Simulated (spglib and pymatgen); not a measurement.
Space group Pm-3m (No. 221); a = b = c = 3.9696 Å, α = β = γ = 90.00°

```csv
atom,site,symmetry,x,y,z
Na,1b,m-3m,0.5000,0.5000,0.5000
W,1a,m-3m,0.0000,0.0000,0.0000
O,3d,4/mm.m,0.0000,0.0000,0.5000
```

### Question
Generate every atomic position in the conventional cell.

### Answer
5 atoms, in fractional coordinates:

| atom | x | y | z |
|---|---|---|---|
| Na | 0.5000 | 0.5000 | 0.5000 |
| W | 0.0000 | 0.0000 | 0.0000 |
| O | 0.0000 | 0.0000 | 0.5000 |
| O | 0.0000 | 0.5000 | 0.0000 |
| O | 0.5000 | 0.0000 | 0.0000 |

Structure: Materials Project mp-19328, relaxed with DFT. Worked out with spglib and pymatgen to 0.01 Å.
